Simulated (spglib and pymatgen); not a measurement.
```cif
data_Fe8Li4N12Sr8
_chemical_formula_sum 'Li4 Sr8 Fe8 N12'
_space_group_name_H-M_alt 'C2/c'
_space_group_IT_number 15
_space_group_name_Hall '-C 2yc'
_cell_length_a 6.53909
_cell_length_b 11.25722
_cell_length_c 6.55091
_cell_angle_alpha 90.000
_cell_angle_beta 92.191
_cell_angle_gamma 90.000
loop_
_atom_site_label
_atom_site_type_symbol
_atom_site_symmetry_multiplicity
_atom_site_Wyckoff_symbol
_atom_site_fract_x
_atom_site_fract_y
_atom_site_fract_z
_atom_site_occupancy
Li1 Li 4 e 0.00000 0.19278 0.75000 1
Sr1 Sr 8 f 0.24767 0.07038 0.40068 1
Fe1 Fe 8 f 0.13213 0.29653 0.10311 1
N1 N 4 e 0.00000 0.41039 0.25000 1
N2 N 8 f 0.14054 0.14038 0.01590 1
```

Q: Decompose the zone-centre vibrations into irreducible representations and say which are IR or Raman active.

A: Point group 2/m, 16 atoms in the primitive cell, 48 modes. Γ = 11Ag + 13Bg + 11Au + 13Bu. Acoustic: Au + 2Bu. IR active: 10Au + 11Bu. Raman active: 11Ag + 13Bg. Silent: none. (Labels as in phonopy's character tables, standard setting.)

Coordinates from mp-8923 of the Materials Project (computed, not measured). By spglib and pymatgen, symprec 0.01 Å.
